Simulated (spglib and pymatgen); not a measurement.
Space group Fd-3m, origin choice 1 (No. 227); a = b = c = 7.595 Å, α = β = γ = 90.00°

| atom | site | symmetry | x | y | z |
|---|---|---|---|---|---|
| Ce | 8a | -43m | 0.0000 | 0.0000 | 0.0000 |
| Ir | 16d | .-3m | 0.6250 | 0.6250 | 0.6250 |

Q: Which reflections appear in the electron diffraction pattern down [010]?

A: one of each Friedel pair, out to 0.83 1/Å (kinematic intensities, thin crystal, no double diffraction; above 0.5 % of the strongest):

```
hkl     g (1/Å)  d (Å)  I (%)
------  -------  -----  -----
202       0.372  2.685     39
2 0 -2    0.372  2.685     39
400       0.527  1.899     25
004       0.527  1.899     25
404       0.745  1.343    100
4 0 -4    0.745  1.343    100
602       0.833  1.201    7.3
6 0 -2    0.833  1.201    7.3
206       0.833  1.201    7.3
2 0 -6    0.833  1.201    7.3
```

Coordinates from mp-582 of the Materials Project (computed, not measured). By spglib and pymatgen, symprec 0.01 Å.
